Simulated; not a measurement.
Input and output of a self-consistent single point for KCl (I4mm, 2 atoms in the cell) (unnamed code).

Method of the run: PBE (plane waves, PAW; the unnamed code).

The change in words: lattice scaled by 0.98; basis.ecutwfc: 420 eV → 630 eV. Reference geometry:
```xyz
2
Lattice="0.0000 3.1356 3.1356 3.1356 0.0000 3.1356 3.1356 3.1356 0.0000" Properties=species:S:1:pos:R:3 pbc="T T T"
K      0.0000     0.0000     0.0500
Cl     3.1356     3.1356     3.1356
```

Reference input (self-consistent single point, DFT, PBE, plane waves, default PAW files): basis.ecutwfc = 420 eV; kpoints.mp_grid.grid = 7 7 7; hamiltonian.xc = pbe; hamiltonian.pseudopotentials = {kind: paw} (the program's default PAW files); scf.occupations.method = fermi_dirac; scf.occupations.width = 0.02 eV. This run's input differs from it in these lines:

Input for the unnamed code:
```diff
@@ -3,5 +3,5 @@
   lattice:
-    - [0.00000000, 3.13556500, 3.13556500]
-    - [3.13556500, 0.00000000, 3.13556500]
-    - [3.13556500, 3.13556500, 0.00000000]
+    - [0.00000000, 3.07285400, 3.07285400]
+    - [3.07285400, 0.00000000, 3.07285400]
+    - [3.07285400, 3.07285400, 0.00000000]
   atoms:
@@ -10,3 +10,3 @@
 basis:
-  ecutwfc: 420.0
+  ecutwfc: 630.0
 kpoints:
```

Output (repeated stretches shortened):

```
SCF iter   1: F=—  HF=-2621.177515 eV  |F-HF|=—  |Δ(HF+E_count)|=         —  Δρ=2.32e-4  dr2=1.25e-5  ethr=1.77e-3  ⟨swp⟩=6.6  Hψ=3196  notcnv=0
all-band conjugate gradients solve this SCF's bands
preconditioner: auto → none
SCF iter   2: F=—  HF=-2621.177241 eV  |F-HF|=—  |Δ(HF+E_count)|=   2.73e-4  Δρ=2.60e-4  dr2=6.09e-5  ethr=7.84e-8  ⟨swp⟩=3.4  Hψ=1450  notcnv=0
SCF iter   3: F=—  HF=-2621.177226 eV  |F-HF|=—  |Δ(HF+E_count)|=   1.53e-5  Δρ=1.26e-4  dr2=1.33e-5  ethr=7.84e-8  ⟨swp⟩=2.0  Hψ=760  notcnv=0
SCF iter   4: F=—  HF=-2621.177225 eV  |F-HF|=—  |Δ(HF+E_count)|=   7.25e-7  Δρ=5.93e-5  dr2=2.58e-6  ethr=7.84e-8  ⟨swp⟩=2.0  Hψ=760  notcnv=0
SCF iter   5: F=—  HF=-2621.177225 eV  |F-HF|=—  |Δ(HF+E_count)|=   6.63e-7  Δρ=2.93e-5  dr2=6.19e-7  ethr=1.61e-8  ⟨swp⟩=2.0  Hψ=560  notcnv=0
SCF iter   6: F=—  HF=-2621.177224 eV  |F-HF|=—  |Δ(HF+E_count)|=   1.69e-7  Δρ=1.43e-5  dr2=1.43e-7  ethr=3.87e-9  ⟨swp⟩=2.0  Hψ=546  notcnv=0
SCF iter   7: F=-2621.177224 eV  HF=-2621.177224 eV  |F-HF|=1.30e-8  |Δ(HF+E_count)|=   4.36e-8  Δρ=4.83e-6  dr2=1.64e-8  ethr=6.25e-10  ⟨swp⟩=4.0  Hψ=1400  notcnv=0
SCF 1 converged in 7 iterations: F = -2621.177224 eV  dr2 = 1.64e-8
Free energy (F): -2621.177224 eV
Internal energy: -2621.177224 eV  (E = F + TS)
E sigma→0 (E₀):  -2621.177224 eV
Fermi energy:    4.086591 eV
--- Forces (eV/Å), atoms counted from 1 ---
  atom   1  K     -0.00000000     0.00000000    -0.08977491
  atom   2  Cl     0.00000000     0.00000000     0.08978276
--- Stress (GPa, compression-positive) ---
        2.404780       0.000000       0.000000
        0.000000       2.404780       0.000000
        0.000000       0.000000       2.490944
  P = ⅓ Tr σ = 2.4335 GPa (24.335 kbar)
  The stress holds the Pulay correction. Without it, at fixed plane waves, as pw.x and ABINIT print it: P = 2.4332 GPa
```

The run converged in 7 iterations. Against the reference run the free energy rises by 18.8 meV/atom, the pressure goes from 0.98 to 2.43 GPa, the largest force goes from 0.070 to 0.090 eV/Å and the gap on the mesh goes from 5.226 to 5.445 eV.

The starting cell has typed, rounded lattice constants, without a prior relaxation at this level. Its lattice was rescaled by up to half a per cent. One atom was moved a little off its site on purpose. For this run, on top of that: lattice scaled by 0.98. The unnamed code's pressure includes its estimate of the finite-basis (Pulay) stress.
